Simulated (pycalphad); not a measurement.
# Effect of Nb content in Ti-Nb

Source of the numbers: pycalphad with the COST 507 light-alloy database (1999); pressure 1 atm. These are 1990s assessments: newer ones move some temperatures and phases. Phase fractions are per mole of atoms. Kinetics are ignored, which matters at the lower temperatures.

| alloy | liquidus (K) | first solid | solidus (K) | phases at 1050 K |
|---|---|---|---|---|
| Ti-4.907Nb (wt.%) | 1946 | bcc | 1945 | hcp 0.77, bcc 0.23 |
| Ti-7.266Nb (wt.%) | 1949 | bcc | 1948 | hcp 0.54, bcc 0.46 |
| Ti-9.587Nb (wt.%) | ? | bcc | ? | ? |
| Ti-33.65Nb (wt.%) | 2065 | bcc | 2014 | bcc 1.00 |

Problem. Complete the blanks.

Solution. 
- Ti-9.587Nb (wt.%), liquidus (K): 1954
- Ti-9.587Nb (wt.%), solidus (K): 1951
- Ti-9.587Nb (wt.%), phases at 1050 K: bcc 0.69, hcp 0.31
